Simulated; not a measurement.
Band structure of CdPbF6 (P1, 8 atoms in the cell).

```yaml
crystal:
  lattice:
    - [2.64395, 1.52649, 5.11194]
    - [-2.64395, 1.52649, 5.11194]
    - [0.00000, -3.05297, 5.11194]
  atoms:
    - { symbol: Cd, position: [0.50875, 0.50116, 0.49611] }
    - { symbol: Pb, position: [0.00110, 0.99800, 0.00216] }
    - { symbol: F, position: [0.23730, 0.60887, 0.91307] }
    - { symbol: F, position: [0.75486, 0.39240, 0.08758] }
    - { symbol: F, position: [0.91460, 0.24163, 0.60508] }
    - { symbol: F, position: [0.07982, 0.75804, 0.40344] }
    - { symbol: F, position: [0.60308, 0.91667, 0.23472] }
    - { symbol: F, position: [0.40049, 0.08322, 0.75784] }
```

Method: LDA (PW92), PAW files made with PBE (plane waves).

Settings: basis.ecutwfc = 30.9 Ry; kpoints.mp_grid.grid = 3 3 3; hamiltonian.xc = lda; hamiltonian.pseudopotentials = {kind: paw} (the program's default PAW files); scf.occupations.method = fermi_dirac; scf.occupations.width = 0.0007 Ry; kpoints.band_path.path = [[0.0, 0.0, 0.0], [0.5, 0.0, 0.0], [0.5, 0.2261127, -0.2261127]]; kpoints.band_path.npoints = 8.

The starting cell comes from a database of computed structures (which also holds hypothetical and non-ambient phases and stackings), without a prior relaxation at this level. Its atoms were displaced at random from the sites of space group no. 148. Spin-orbit coupling is off.

**Question.** Predict the gap along the standard path and the places of the band edges.

**Answer.** The gap along the path is 2.26 eV, direct at Γ to within 0.01 eV.

Levels in eV from the top of the valence band on the path, bands 35 to 42:
| point | 35 | 36 | 37 | 38 | 39 | 40 | 41 | 42 |
|---|---|---|---|---|---|---|---|---|
| Γ | -0.51 | -0.50 | -0.04 | 0.00 | 2.26 | 7.51 | 9.39 | 10.29 |
| L | -0.55 | -0.51 | -0.48 | -0.27 | 3.52 | 6.41 | 9.80 | 10.14 |
| B1 | -0.51 | -0.45 | -0.29 | -0.10 | 3.85 | 6.94 | 9.00 | 9.10 |

Keys are those of the program.
